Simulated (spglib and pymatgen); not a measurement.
Simulated powder pattern, Cu Kα, λ = 1.54184 Å (kinematic, ideal powder, no thermal factors, no anomalous dispersion; the 14 strongest lines at most, above 1 %, up to 2θ = 90°):

```
2θ (°)  I/Imax (%)
------  ----------
15.07           18
15.20          100
24.70           16
25.75           21
26.27           40
26.63           39
27.49           19
27.76           16
27.84           63
29.42           14
30.41           19
31.03           23
31.18           16
32.26           13
```

### Question
To which candidate does the pattern belong?
A. Ba(AsO3)2, C2/c (No. 15), a = 7.3836 Å, b = 17.8511 Å, c = 5.0003 Å, α = γ = 90.00°, β = 128.56°
B. KPO3, Pnma (No. 62), a = 4.4453 Å, b = 5.8167 Å, c = 12.4259 Å, α = β = γ = 90.00°
C. KAsO3, P-1 (No. 2), a = 7.5598 Å, b = 7.5634 Å, c = 10.3195 Å, α = 85.73°, β = 68.75°, γ = 73.14°
D. K4HfO4, P-1 (No. 2), a = 6.5308 Å, b = 6.5418 Å, c = 9.7367 Å, α = 72.10°, β = 80.04°, γ = 66.93°

### Answer
C, KAsO3, P-1 (No. 2), a = 7.5598 Å, b = 7.5634 Å, c = 10.3195 Å, α = 85.73°, β = 68.75°, γ = 73.14°

Other candidates: K4HfO4, DFT-relaxed, Materials Project mp-1211649; KPO3, DFT-relaxed, Materials Project mp-13981; Ba(AsO3)2, DFT-relaxed, Materials Project mp-1105233.

Structure: Materials Project mp-1192552, relaxed with DFT. Worked out with spglib and pymatgen to 0.01 Å.
